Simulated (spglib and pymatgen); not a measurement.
Simulated powder pattern, Cu Kα, λ = 1.54184 Å (kinematic, ideal powder, no thermal factors, no anomalous dispersion; the 14 strongest lines at most, above 1 %, up to 2θ = 90°):

```json
[
 {"2θ (°)": "20.60", "I/Imax (%)": "17"},
 {"2θ (°)": "22.85", "I/Imax (%)": "30"},
 {"2θ (°)": "27.18", "I/Imax (%)": "12"},
 {"2θ (°)": "31.67", "I/Imax (%)": "12"},
 {"2θ (°)": "34.35", "I/Imax (%)": "15"},
 {"2θ (°)": "38.08", "I/Imax (%)": "100"},
 {"2θ (°)": "41.91", "I/Imax (%)": "18"},
 {"2θ (°)": "45.40", "I/Imax (%)": "30"},
 {"2θ (°)": "51.42", "I/Imax (%)": "6.7"},
 {"2θ (°)": "63.49", "I/Imax (%)": "21"},
 {"2θ (°)": "66.16", "I/Imax (%)": "9.7"},
 {"2θ (°)": "74.01", "I/Imax (%)": "12"},
 {"2θ (°)": "78.97", "I/Imax (%)": "23"},
 {"2θ (°)": "81.46", "I/Imax (%)": "10"}
]
```

Problem. To which candidate does the pattern belong?
A) ZrAl3, Pm-3m (No. 221), a = b = c = 4.0820 Å, α = β = γ = 90.00°
B) Zr2Al, I4/mcm (No. 140), a = b = 6.8469 Å, c = 5.3770 Å, α = β = γ = 90.00°
C) ZrAl3, I4/mmm (No. 139), a = b = 3.9951 Å, c = 17.2455 Å, α = β = γ = 90.00°
D) Zr2Al3, Fdd2 (No. 43), a = 9.5809 Å, b = 13.9346 Å, c = 5.5653 Å, α = β = γ = 90.00°

Solution. C, ZrAl3, I4/mmm (No. 139), a = b = 3.9951 Å, c = 17.2455 Å, α = β = γ = 90.00°

Other candidates: Zr2Al3, DFT-relaxed, Materials Project mp-1482; ZrAl3, DFT-relaxed, Materials Project mp-569775; Zr2Al, DFT-relaxed, Materials Project mp-12773.

Structure: Materials Project mp-395, relaxed with DFT. Worked out with spglib and pymatgen to 0.01 Å.
